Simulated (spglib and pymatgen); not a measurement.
Space group Cmmm (No. 65); a = 3.855 Å, b = 14.165 Å, c = 3.719 Å, α = β = γ = 90.00°

| atom | site | symmetry | x | y | z |
|---|---|---|---|---|---|
| Y | 4j | m2m | 0.5000 | 0.1369 | 0.5000 |
| In | 2a | mmm | 0.0000 | 0.0000 | 0.0000 |
| Ni | 4i | m2m | 0.0000 | 0.2000 | 0.0000 |

**Question.** Do the factor-group analysis of the Γ-point phonons.

**Answer.** Point group mmm, 5 atoms in the primitive cell, 15 modes. Γ = 2Ag + 2B1g + 2B3g + 3B1u + 3B2u + 3B3u. Acoustic: B1u + B2u + B3u. IR active: 2B1u + 2B2u + 2B3u. Raman active: 2Ag + 2B1g + 2B3g. Silent: none. (Labels as in phonopy's character tables, standard setting.)

**Question.** Can this crystal be polar, piezoelectric or chiral, and how many independent tensor components has it?

**Answer.** 
* **Point group**: mmm
* **Centre of inversion**: yes
* **Chiral (Sohncke) group**: no
* **Spontaneous polarisation**: forbidden
* **Dielectric tensor**: 3 independent; non-zero ε11, ε22, ε33
* **Piezoelectric tensor**: all zero
* **Elastic tensor**: 9 independent; non-zero C11, C12, C13, C22, C23, C33, C44, C55, C66

(Cartesian frame: a along x, b in the xy plane; Voigt indices.)

Coordinates from mp-569523 of the Materials Project (computed, not measured). By spglib and pymatgen, symprec 0.01 Å.
